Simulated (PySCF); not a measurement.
Gas-phase reaction: 3 Ge₂H₆ + 3 SiH₄ + c-Si₃H₆ ⇌ 6 H₃SiGeH₃

Method: PySCF energies plus ideal-gas RRHO corrections (1 bar). † marks an energy on the PBE0/def2-TZVP geometry and frequencies; other levels use their own. MP2 freezes the core. 6-31G* has spherical d functions here. All species are closed-shell singlets. B3LYP is the form with VWN-RPA correlation. Ge: all electrons, no relativistic terms. c-Si₃H₆: computed as isolated molecules; such fragments, hydroxides, amides, oligomers or adducts are transient or little studied in the gas. MP2 isn't extrapolated to the basis-set limit; its ΔH°(298 K) is -121.4 kJ in def2-SVP and -126.4 kJ in def2-TZVPP. The harmonic model lacks anharmonicity and excited electronic states, which grow with temperature; levels with a mode under 35 cm⁻¹ are left out. Internal rotation in Ge₂H₆, H₃SiGeH₃ is treated as a harmonic vibration of one conformer, which makes the entropy rough.

```
level               ΔE electronic, kJ  ΔH°(298 K), kJ  ΔS°(298 K), J/K  ΔG°(1400 K), kJ
------------------  -----------------  --------------  ---------------  ---------------
B3LYP/6-31G*                     -144            -136              -64              -59
HF/def2-TZVP†                    -143            -137              -65              -59
MP2/def2-SVP†                    -128            -121              -65              -44
MP2/def2-TZVPP†                  -133            -126              -65              -49
PBE0/def2-SVP†                   -138            -131              -65              -53
PBE0/def2-TZVP                   -136            -129              -65              -52
ωB97M-V/def2-TZVP†               -140            -133              -65              -56
ωB97X-V/def2-TZVP†               -144            -137              -65              -59
```
ΔH° is lowest at ωB97X-V/def2-TZVP† and highest at MP2/def2-SVP†. No reference value is set beside these.
